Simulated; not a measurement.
The gradient vanishes at this geometry of C2B3 (point group C2v).

```xyz
5

B      0.9760     0.0202     0.0000
B     -0.4705     0.8556     0.0000
B     -0.5315    -0.9208     0.0000
C      0.0130     0.0225     1.1885
C      0.0130     0.0225    -1.1885
```
Charge 0, spin multiplicity 2.

Q: Minimum or saddle, according to PBE0-D3(BJ)/def2-TZVP, unrestricted?

A: First-order saddle, 410i cm⁻¹. Vibrational wavenumbers (cm⁻¹): 410i, 150, 480, 681, 694, 867, 943, 1172, 1176. The lowest imaginary mode moves mainly B2, B1, B3. Stepping along it and relaxing lowers the energy by 0.93 kJ/mol: the network is kept, and the end is three-dimensional, 9 bonds (3 B with 4 neighbours, 2 C with 3 neighbours) (that point against this one: B–B 1.67/1.72/1.85 against 1.67/1.78 Å, perhaps another electronic state), and the point group is then Cs (minimum). The finite-difference Hessian keeps the D3 coordination weights fixed. Another start of this set ends 201.4 kJ/mol lower than the final point (planar, 7 bonds (1 B with 2 neighbours, 1 B with 3 neighbours, 1 B with 4 neighbours, 1 C with 2 neighbours, 1 C with 3 neighbours); Cs). The multiplicity was held at 2; other spin states were not compared, and one may lie lower. At the first point: <S²> is 1.66 against 0.75 for a pure state, so the energy is that of a mixture of spin states. At the end point: <S²> is 1.68 against 0.75 for a pure state, so the energy is that of a mixture of spin states.
